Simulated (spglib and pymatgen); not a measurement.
```cif
data_Ag8Mg4P8S24
_chemical_formula_sum 'Mg4 Ag8 P8 S24'
_space_group_name_H-M_alt 'C2/c'
_space_group_IT_number 15
_space_group_name_Hall '-C 2yc'
_cell_length_a 6.40490
_cell_length_b 11.01915
_cell_length_c 13.70546
_cell_angle_alpha 90.000
_cell_angle_beta 98.317
_cell_angle_gamma 90.000
loop_
_atom_site_label
_atom_site_type_symbol
_atom_site_symmetry_multiplicity
_atom_site_Wyckoff_symbol
_atom_site_fract_x
_atom_site_fract_y
_atom_site_fract_z
_atom_site_occupancy
Mg1 Mg 4 e 0.00000 0.57706 0.25000 1
Ag1 Ag 8 f 0.44583 0.41058 0.09978 1
P1 P 8 f 0.03064 0.24648 0.33367 1
S1 S 8 f 0.06356 0.41242 0.12146 1
S2 S 8 f 0.14804 0.10756 0.12030 1
S3 S 8 f 0.34683 0.21725 0.37483 1
```

### Question
How many optical modes are there at Γ, of which symmetry, and which show in IR and Raman spectra?

### Answer
Point group 2/m, 22 atoms in the primitive cell, 66 modes. Γ = 16Ag + 17Bg + 16Au + 17Bu. Acoustic: Au + 2Bu. IR active: 15Au + 15Bu. Raman active: 16Ag + 17Bg. Silent: none. (Labels as in phonopy's character tables, standard setting.)

Coordinates from mp-1222065 of the Materials Project (computed, not measured). (spglib and pymatgen; tolerance 0.01 Å.)
